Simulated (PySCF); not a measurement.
Gas-phase reaction: 2 GaCl₂ + 2 GaF₃ → 3 F₂ + 4 GaCl

Energies from PySCF, thermal terms from the rigid-rotor harmonic-oscillator model, ideal gas at 1 bar. † marks an energy on the PBE0/def2-TZVP geometry and frequencies; other levels use their own. CCSD(T) freezes the core. Open shells (unrestricted): GaCl₂ (multiplicity 2); the rest are closed-shell singlets. B3LYP is the form with VWN-RPA correlation. Ga: all electrons, no relativistic terms. GaCl₂: computed as isolated molecules; such fragments, hydroxides, amides, oligomers or adducts are transient or little studied in the gas. CCSD(T) isn't extrapolated to the basis-set limit; its ΔH°(298 K) is 1833.4 kJ in def2-SVP and 1850.3 kJ in def2-TZVPP. The harmonic model lacks anharmonicity and excited electronic states, which grow with temperature; levels with a mode under 35 cm⁻¹ are left out. Soft modes under 120 cm⁻¹ make the harmonic entropy rough for GaCl₂.

```json
[
 {"level": "B3LYP/def2-TZVP†", "ΔE electronic, kJ": "1717", "ΔH°(298 K), kJ": "1709", "ΔS°(298 K), J/K": "376", "ΔG°(1200 K), kJ": "1270"},
 {"level": "CCSD(T)/def2-SVP†", "ΔE electronic, kJ": "1841", "ΔH°(298 K), kJ": "1833", "ΔS°(298 K), J/K": "376", "ΔG°(1200 K), kJ": "1394"},
 {"level": "M06-2X/def2-TZVP†", "ΔE electronic, kJ": "1937", "ΔH°(298 K), kJ": "1929", "ΔS°(298 K), J/K": "376", "ΔG°(1200 K), kJ": "1490"},
 {"level": "PBE/def2-SVP", "ΔE electronic, kJ": "1687", "ΔH°(298 K), kJ": "1678", "ΔS°(298 K), J/K": "372", "ΔG°(1200 K), kJ": "1243"},
 {"level": "PBE0/def2-QZVP†", "ΔE electronic, kJ": "1820", "ΔH°(298 K), kJ": "1812", "ΔS°(298 K), J/K": "376", "ΔG°(1200 K), kJ": "1373"}
]
```
ΔH° is lowest at PBE/def2-SVP and highest at M06-2X/def2-TZVP†. No reference value is set beside these.
